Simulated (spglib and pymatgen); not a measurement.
Sr2MnSi2O7 structure problem

A powder of Sr₂MnSi₂O₇ is tetragonal.

Simulated powder pattern, Cu Kα, λ = 1.54184 Å (kinematic, ideal powder, no thermal factors, no anomalous dispersion; the 18 strongest lines at most, above 1 %, up to 2θ = 90°):

```csv
2θ (°),I/Imax (%)
22.87,18
27.59,41
29.69,100
30.72,6.2
34.33,8.4
34.46,25
42.43,23
45.43,11
46.73,6.2
46.83,9.5
48.84,15
49.43,23
49.53,7.3
50.16,13
58.64,9.0
63.41,12
71.95,6.9
73.00,6.0
```

Index the lines and give the lattice centring and cell parameters.

Centring P, a = b = 8.2307 Å, c = 5.2248 Å, α = β = γ = 90.00°. Lines: 22.87° (111), 27.59° (201), 29.69° (211), 30.72° (220), 34.33° (002), 34.46° (310), 42.43° (212), 45.43° (410), 46.73° (222), 46.83° (330), 48.84° (411), 49.43° (312), 49.53° (420), 50.16° (331), 58.64° (213), 63.41° (521), 71.95° (413), 73.00° (333). The structure behind the pattern has space group P-42₁m (No. 113); the lines alone need not fix it.

The structure is the DFT-relaxed one (GGA, GGA+U or r2SCAN) of Materials Project entry mp-1191740. By spglib and pymatgen, symprec 0.01 Å.
